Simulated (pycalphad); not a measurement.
Source of the numbers: pycalphad with the COST 507 light-alloy database (1999); pressure 1 atm. The data set is of 1999 and partly superseded.

# Al-0.97Sn-0.65Zn (at.%): equilibrium cooling sequence

| T (K) | phases above | phases below |
|---|---|---|
| 924.9 | liquid | fcc + liquid |
| 497.9 | fcc + liquid | bct (Sn) + fcc + liquid |
| 497.7 | bct (Sn) + fcc + liquid | bct (Sn) + fcc |

Changes were sought between steps of 40 K, so a narrower field can be missed.
